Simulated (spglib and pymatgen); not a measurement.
```
Ba2LuBiO6
1.0
    3.04705     1.75922     4.97140
   -3.04705     1.75922     4.97140
    0.00000    -3.51844     4.97140
Ba Lu Bi O
2 1 1 6
Cartesian
  0.00000   0.00000  11.17420
  0.00000   0.00000   3.73999
  3.04705   1.75922   4.97140
  0.00000   0.00000   7.45710
 -1.55668   0.77800   6.22315
  1.55668  -0.77800   8.69105
  0.10457  -1.73712   6.22315
 -0.10457   1.73712   8.69105
  1.45210   0.95913   6.22315
 -1.45210  -0.95913   8.69105
```

Compute the reciprocal basis b1, b2, b3 (a_i·b_j = 2π δ_ij).

rows in 1/Å:
```
 1.0310   0.5953   0.4213
-1.0310   0.5953   0.4213
 0.0000  -1.1905   0.4213
```

Zone volume 1.551 Å⁻³.

How many irreducible k-points remain of a Γ-centred 8×8×8 mesh, with time reversal?

90 of 512.

Give a standard band path and its points in this reciprocal basis.

This is not unique; one that fits is the path of Hinuma et al. (seekpath, lattice type hR1): Γ–T, T–H_2, H_0–L, L–Γ, Γ–S_0, S_2–F, F–Γ.

```tsv
point	k1	k2	k3
Γ	0.0000	0.0000	0.0000
T	0.5000	0.5000	0.5000
H_2	0.7499	0.2501	0.5000
H_0	0.5000	-0.2501	0.2501
L	0.5000	0.0000	0.0000
S_0	0.3751	-0.3751	0.0000
S_2	0.6249	0.0000	0.3751
F	0.5000	0.0000	0.5000
```

Structure: Materials Project mp-1078394, relaxed with DFT. Analysis: spglib and pymatgen, 0.01 Å.
